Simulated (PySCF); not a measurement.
Gas-phase reaction: 3 BCl3.NH3 + BH3 = BCl3 + 3 BCl2NH2 + 6 H

Energies from PySCF, thermal terms from the rigid-rotor harmonic-oscillator model, ideal gas at 1 bar. † marks an energy on the PBE0/def2-TZVP geometry and frequencies; other levels use their own. CCSD(T) freezes the core. 6-31G* has spherical d functions here. Open shells (unrestricted): H (multiplicity 2); the rest are closed-shell singlets. B3LYP is the form with VWN-RPA correlation. Adducts (BCl3.NH3) have no counterpoise correction, and HF, PBE, BLYP, B3LYP and PBE0 lack dispersion. BCl3.NH3, BCl2NH2: computed as isolated molecules; such fragments, hydroxides, amides, oligomers or adducts are transient or little studied in the gas. CCSD(T) isn't extrapolated to the basis-set limit; its ΔH°(298 K) is 1134.7 kJ in def2-SVP and 1202.7 kJ in def2-TZVPP. The harmonic model lacks anharmonicity and excited electronic states, which grow with temperature; levels with a mode under 35 cm⁻¹ are left out. Internal rotation in BCl3.NH3, BCl2NH2 is treated as a harmonic vibration of one conformer, which makes the entropy rough.

ΔH° and ΔS° at 298 K: B3LYP/6-31G* 1189 kJ, 681 J/K; BLYP/def2-TZVP† 1097 kJ, 679 J/K; CCSD(T)/def2-SVP† 1135 kJ, 679 J/K; M06-2X/def2-TZVP† 1194 kJ, 679 J/K; r2SCAN/def2-TZVP† 1160 kJ, 679 J/K.

**Question.** With the heat capacities included, give log10 K (1 bar) at 500, 800, 1000, 1400, 1600 K from B3LYP/6-31G*, BLYP/def2-TZVP†, CCSD(T)/def2-SVP†, M06-2X/def2-TZVP†, r2SCAN/def2-TZVP†.

**Answer.** 
```json
[
 {"T (K)": "500", "B3LYP/6-31G*": "-88.2", "BLYP/def2-TZVP†": "-78.7", "CCSD(T)/def2-SVP†": "-82.6", "M06-2X/def2-TZVP†": "-88.9", "r2SCAN/def2-TZVP†": "-85.3"},
 {"T (K)": "800", "B3LYP/6-31G*": "-40.8", "BLYP/def2-TZVP†": "-34.9", "CCSD(T)/def2-SVP†": "-37.4", "M06-2X/def2-TZVP†": "-41.3", "r2SCAN/def2-TZVP†": "-39.0"},
 {"T (K)": "1000", "B3LYP/6-31G*": "-24.8", "BLYP/def2-TZVP†": "-20.1", "CCSD(T)/def2-SVP†": "-22.1", "M06-2X/def2-TZVP†": "-25.3", "r2SCAN/def2-TZVP†": "-23.5"},
 {"T (K)": "1400", "B3LYP/6-31G*": "-6.5", "BLYP/def2-TZVP†": "-3.2", "CCSD(T)/def2-SVP†": "-4.6", "M06-2X/def2-TZVP†": "-6.8", "r2SCAN/def2-TZVP†": "-5.6"},
 {"T (K)": "1600", "B3LYP/6-31G*": "-0.8", "BLYP/def2-TZVP†": "2.1", "CCSD(T)/def2-SVP†": "0.9", "M06-2X/def2-TZVP†": "-1.1", "r2SCAN/def2-TZVP†": "0.0"}
]
```
